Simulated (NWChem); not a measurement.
Molecule: C₂H₄GeO₂; SMILES [CH]1[Ge@@H]([OH])[O]C=1

```xyz
9

O     -0.2246     1.8275    -0.7108
Ge     0.1007     0.4042     0.3144
C      1.1064    -1.1237    -0.3030
C     -0.0849    -1.7951    -0.3083
O     -1.1581    -1.0339     0.0303
H     -0.1454     1.5957    -1.6559
H      0.0166     0.9603     1.7505
H      2.1264    -1.4686    -0.5014
H     -0.2882    -2.8591    -0.5406
```
Atoms are numbered in this order, from 1.

Computed with NWChem. Pople sets run with spherical d functions. Structure relaxed at the PBE-D3(BJ)/def2-SVP level.

**Question.** Taking PBE/6-311G** as the yardstick, which of these has the fewest basis functions while keeping “dipole (D)” within 0.1 D of it: PBE/STO-3G; PBE/6-31G*; PBE/3-21G?

**Answer.** PBE/3-21G.
```tsv
level	basis functions	dipole (D)	relative time (rough)
PBE/STO-3G	42	1.12	1
PBE/3-21G	66	1.82	1
PBE/6-31G*	96	1.84	5
PBE/6-311G**	140	1.82	8
```

The yardstick is one finite set, not the basis-set limit.
